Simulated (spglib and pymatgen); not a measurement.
ReWO6 in Fm-3m

Space group Fm-3m (No. 225); a = b = c = 7.665 Å, α = β = γ = 90.00°

```
atom  site  symmetry       x       y       z
----  ----  --------  ------  ------  ------
Re      4b      m-3m  0.5000  0.5000  0.5000
W       4a      m-3m  0.0000  0.0000  0.0000
O      24e      4m.m  0.0000  0.0000  0.2530
```

All Re atoms are moved by 0.15 Å along [111], the rest is kept.

Problem. Give the symmetry of the changed crystal and its independent sites.

Solution. Trigonal, point group 3m (order 6, from 48), Pearson symbol hR8. (No energy is implied.) Sites in one of the equivalent settings:

Space group R3m, hexagonal axes (No. 160); a = b = 5.4202 Å, c = 13.2766 Å, α = β = 90.00°, γ = 120.00°

```json
[
 {"atom": "Re", "site": "3a", "symmetry": "3m", "x": "0.0000", "y": "0.0000", "z": "0.4887"},
 {"atom": "W", "site": "3a", "symmetry": "3m", "x": "0.0000", "y": "0.0000", "z": "0.0000"},
 {"atom": "O", "site": "9b", "symmetry": ".m", "x": "0.1687", "y": "0.3374", "z": "0.0843"},
 {"atom": "O", "site": "9b", "symmetry": ".m", "x": "0.0040", "y": "0.5020", "z": "0.2490"}
]
```

The structure is the DFT-relaxed one (GGA, GGA+U or r2SCAN) of Materials Project entry mp-1404693. (spglib and pymatgen; tolerance 0.01 Å.)
